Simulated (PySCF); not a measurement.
Gas-phase reaction: 2 GeCl₂ + 2 H → GeH₂ + GeCl₄

Method: PySCF energies plus ideal-gas RRHO corrections (1 bar). † marks an energy on the PBE0/def2-TZVP geometry and frequencies; other levels use their own. MP2 freezes the core. 6-31G* has spherical d functions here. Open shells (unrestricted): H (multiplicity 2); the rest are closed-shell singlets. B3LYP is the form with VWN-RPA correlation. Ge: all electrons, no relativistic terms. GeH₂: computed as isolated molecules; such fragments, hydroxides, amides, oligomers or adducts are transient or little studied in the gas. MP2 isn't extrapolated to the basis-set limit; its ΔH°(298 K) is -361.3 kJ in def2-SVP and -361.2 kJ in def2-TZVPP. The harmonic model lacks anharmonicity and excited electronic states, which grow with temperature; levels with a mode under 35 cm⁻¹ are left out.

| level | ΔE electronic, kJ | ΔH°(298 K), kJ | ΔS°(298 K), J/K | ΔG°(600 K), kJ |
|---|---|---|---|---|
| B3LYP/6-31G* | -335 | -310 | -251 | -158 |
| B3LYP/def2-TZVP† | -344 | -319 | -251 | -167 |
| BLYP/def2-TZVP† | -307 | -282 | -251 | -130 |
| HF/def2-TZVP† | -303 | -278 | -251 | -126 |
| MP2/def2-SVP† | -386 | -361 | -251 | -209 |
| MP2/def2-TZVPP† | -386 | -361 | -251 | -209 |
| PBE/def2-TZVP† | -326 | -301 | -251 | -148 |
| PBE0/def2-SVP† | -363 | -338 | -251 | -185 |
| LDA/def2-TZVP† | -398 | -373 | -251 | -221 |
| ωB97M-V/def2-TZVP† | -377 | -352 | -251 | -200 |
ΔH° is lowest at LDA/def2-TZVP† and highest at HF/def2-TZVP†. No reference value is set beside these.
